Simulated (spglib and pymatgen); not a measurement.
## ZnCu2SiTe4: one structure

```cif
data_Cu4Si2Te8Zn2
_chemical_formula_sum 'Zn2 Si2 Cu4 Te8'
_space_group_name_H-M_alt 'I-42m'
_space_group_IT_number 121
_space_group_name_Hall 'I -4 2'
_cell_length_a 5.97709
_cell_length_b 5.97709
_cell_length_c 11.89283
_cell_angle_alpha 90.000
_cell_angle_beta 90.000
_cell_angle_gamma 90.000
loop_
_atom_site_label
_atom_site_type_symbol
_atom_site_symmetry_multiplicity
_atom_site_Wyckoff_symbol
_atom_site_fract_x
_atom_site_fract_y
_atom_site_fract_z
_atom_site_occupancy
Zn1 Zn 2 a 0.00000 0.00000 0.00000 1
Si1 Si 2 b 0.00000 0.00000 0.50000 1
Cu1 Cu 4 d 0.00000 0.50000 0.25000 1
Te1 Te 8 i 0.24190 0.24190 0.37043 1
```

Compute the powder pattern for neutron radiation (λ = 1.5401 Å).

Simulated powder pattern, neutron, λ = 1.5401 Å (kinematic, ideal powder, no thermal factors, coherent scattering alone; the 30 strongest lines at most, above 1 %, up to 2θ = 90°):

```tsv
2θ (°)	I/Imax (%)	hkl
14.88	3.0	(002)
21.00	2.0	(110)
25.83	100	(112)
36.92	1.7	(114)
42.74	39	(220)
42.86	78	(204)
45.50	1.4	(222)
50.62	58	(312)
50.82	29	(116)
55.57	2.0	(206)
57.73	1.5	(314)
62.04	21	(400)
62.40	10	(008)
68.35	18	(332)
68.52	36	(316)
78.35	61	(424)
78.59	30	(228)
82.45	1.5	(318)
84.07	28	(512)
84.23	14	(336)
84.54	14	(1 1 10)
88.04	2.2	(426)
```

Coordinates from mp-1078498 of the Materials Project (computed, not measured). (spglib and pymatgen; tolerance 0.01 Å.)
